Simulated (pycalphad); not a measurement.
Computed with pycalphad from the COST 507 light-alloy database (1999), at 1 atm. The database dates from 1999; later assessments differ in places, in temperatures and in the compounds included. Diffusion is slow at the low end, where real alloys seldom reach equilibrium.

Molar enthalpy of Al-3.116Mg-1.889Li (wt.%) in equilibrium (SER reference):

```csv
T (K),H (kJ/mol),phases
1100,31.82,liquid
1060,30.55,liquid
1020,29.29,liquid
980,28.02,liquid
940,26.76,liquid
920,26.12,liquid
900,19.72,fcc + liquid
860,14.47,fcc
840,13.84,fcc
820,13.21,fcc
780,11.98,fcc
740,10.78,fcc
700,9.60,fcc
660,8.44,fcc
620,7.03,fcc + ALLI
580,5.66,fcc + ALLI
540,4.35,fcc + ALLI
500,3.09,fcc + ALLI
460,1.83,fcc + ALLI + ALMG_BETA
420,0.56,fcc + ALLI + ALMG_BETA
380,-0.64,fcc + ALLI + ALMG_BETA
```

Cooling from 920 K to 860 K, across the freezing range, releases 11.7 kJ/mol, or 457 J/g. The slope is 32 J/(mol K) in the liquid and 32 J/(mol K) just below the solidus, where it includes any heat of precipitation. Liquidus 914 K, solidus 862 K. Changes were sought between steps of 20 K, so a narrower field can be missed.

Database names, with the compositions (at.%) that they take in these runs: ALLI: Al 52 Li 47; ALMG_BETA: Al 61 Mg 39.
